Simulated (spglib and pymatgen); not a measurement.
## NdSnRh in P-62m

Space group P-62m (No. 189); a = 7.4440 Å, b = 7.4440 Å, c = 4.1739 Å, α = 90.00°, β = 90.00°, γ = 120.00°

```csv
atom,site,symmetry,x,y,z
Nd,3f,m2m,0.0000,0.5866,0.0000
Sn,3g,m2m,0.7510,0.7510,0.5000
Rh,1a,-62m,0.0000,0.0000,0.0000
Rh,2d,-6..,0.3333,0.6667,0.5000
```

Task: Describe the stacking of atomic layers parallel to (110) and the surface mesh of an ideal cut.

Result: Surface mesh 4.174 Å × 12.893 Å, angle 90.0°, area 53.82 Å². The stacking repeats (up to a lateral shift) every 3.722 Å. Layers (atoms within 0.1 Å grouped), per mesh:

```json
[
 {"layer": "1", "height (Å)": "0.00", "atoms": "Sn", "gap to next (Å)": "0.31"},
 {"layer": "2", "height (Å)": "0.31", "atoms": "Nd2", "gap to next (Å)": "0.89"},
 {"layer": "3", "height (Å)": "1.21", "atoms": "Nd", "gap to next (Å)": "0.64"},
 {"layer": "4", "height (Å)": "1.85", "atoms": "Rh3", "gap to next (Å)": "0.93"},
 {"layer": "5", "height (Å)": "2.78", "atoms": "Sn2", "gap to next (Å)": "0.94"}
]
```

Structure: Materials Project mp-567214, relaxed with DFT. Analysis: spglib and pymatgen, 0.01 Å.
